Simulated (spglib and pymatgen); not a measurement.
**Rb6Na4Tl13 in Im-3**

Space group Im-3 (No. 204); a = 11.7371 Å, b = 11.7371 Å, c = 11.7371 Å, α = 90.00°, β = 90.00°, γ = 90.00°

| atom | site | symmetry | x | y | z |
|---|---|---|---|---|---|
| Rb | 12e | mm2.. | 0.0000 | 0.5000 | 0.1711 |
| Na | 8c | .-3. | 0.2500 | 0.2500 | 0.2500 |
| Tl | 24g | m.. | 0.0000 | 0.1410 | 0.2378 |
| Tl | 2a | m-3. | 0.0000 | 0.0000 | 0.0000 |

**Question.** List all atoms of the conventional cell.

**Answer.** 46 atoms, in fractional coordinates:

| atom | x | y | z |
|---|---|---|---|
| Rb | 0.0000 | 0.3289 | 0.5000 |
| Rb | 0.0000 | 0.5000 | 0.1711 |
| Rb | 0.0000 | 0.5000 | 0.8289 |
| Rb | 0.0000 | 0.6711 | 0.5000 |
| Rb | 0.1711 | 0.0000 | 0.5000 |
| Rb | 0.3289 | 0.5000 | 0.0000 |
| Rb | 0.5000 | 0.0000 | 0.3289 |
| Rb | 0.5000 | 0.0000 | 0.6711 |
| Rb | 0.5000 | 0.1711 | 0.0000 |
| Rb | 0.5000 | 0.8289 | 0.0000 |
| Rb | 0.6711 | 0.5000 | 0.0000 |
| Rb | 0.8289 | 0.0000 | 0.5000 |
| Na | 0.2500 | 0.2500 | 0.2500 |
| Na | 0.2500 | 0.2500 | 0.7500 |
| Na | 0.2500 | 0.7500 | 0.2500 |
| Na | 0.2500 | 0.7500 | 0.7500 |
| Na | 0.7500 | 0.2500 | 0.2500 |
| Na | 0.7500 | 0.2500 | 0.7500 |
| Na | 0.7500 | 0.7500 | 0.2500 |
| Na | 0.7500 | 0.7500 | 0.7500 |
| Tl | 0.0000 | 0.1410 | 0.2378 |
| Tl | 0.0000 | 0.1410 | 0.7622 |
| Tl | 0.0000 | 0.8590 | 0.2378 |
| Tl | 0.0000 | 0.8590 | 0.7622 |
| Tl | 0.1410 | 0.2378 | 0.0000 |
| Tl | 0.1410 | 0.7622 | 0.0000 |
| Tl | 0.2378 | 0.0000 | 0.1410 |
| Tl | 0.2378 | 0.0000 | 0.8590 |
| Tl | 0.2622 | 0.5000 | 0.3590 |
| Tl | 0.2622 | 0.5000 | 0.6410 |
| Tl | 0.3590 | 0.2622 | 0.5000 |
| Tl | 0.3590 | 0.7378 | 0.5000 |
| Tl | 0.5000 | 0.3590 | 0.2622 |
| Tl | 0.5000 | 0.3590 | 0.7378 |
| Tl | 0.5000 | 0.6410 | 0.2622 |
| Tl | 0.5000 | 0.6410 | 0.7378 |
| Tl | 0.6410 | 0.2622 | 0.5000 |
| Tl | 0.6410 | 0.7378 | 0.5000 |
| Tl | 0.7378 | 0.5000 | 0.3590 |
| Tl | 0.7378 | 0.5000 | 0.6410 |
| Tl | 0.7622 | 0.0000 | 0.1410 |
| Tl | 0.7622 | 0.0000 | 0.8590 |
| Tl | 0.8590 | 0.2378 | 0.0000 |
| Tl | 0.8590 | 0.7622 | 0.0000 |
| Tl | 0.0000 | 0.0000 | 0.0000 |
| Tl | 0.5000 | 0.5000 | 0.5000 |

The structure is the DFT-relaxed one (GGA, GGA+U or r2SCAN) of Materials Project entry mp-1209306. Analysis: spglib and pymatgen, 0.01 Å.
